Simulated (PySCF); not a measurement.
Gas-phase reaction: HfCl4 + 2 HO2 + 3 Cl = HfCl4.H2O + 3 ClO

Energies from PySCF, thermal terms from the rigid-rotor harmonic-oscillator model, ideal gas at 1 bar. † marks an energy on the PBE0/def2-TZVP geometry and frequencies; other levels use their own. Open shells (unrestricted): HO2 (multiplicity 2), Cl (multiplicity 2), ClO (multiplicity 2); the rest are closed-shell singlets. Spin-orbit splitting is ignored; it lowers the true energy and changes the entropy of Cl, ClO. Hf: scalar-relativistic def2 core potential, no spin-orbit coupling. Adducts (HfCl4.H2O) have no counterpoise correction, and HF, PBE, BLYP, B3LYP and PBE0 lack dispersion. HfCl4.H2O: computed as isolated molecules; such fragments, hydroxides, amides, oligomers or adducts are transient or little studied in the gas.

BLYP/def2-TZVP† gives ΔH°(298 K) = -369 kJ.

Problem. What do PBE0/def2-TZVP, PBE0/def2-QZVP†, ωB97M-V/def2-TZVP† give?

Solution. PBE0/def2-TZVP: -375 kJ; PBE0/def2-QZVP†: -382 kJ; ωB97M-V/def2-TZVP†: -388 kJ. For scale, ΔH°(298 K) is -369 kJ at this level, -388 kJ at ωB97M-V/def2-TZVP†, and runs from -536 to -297 kJ over the 12 levels computed.
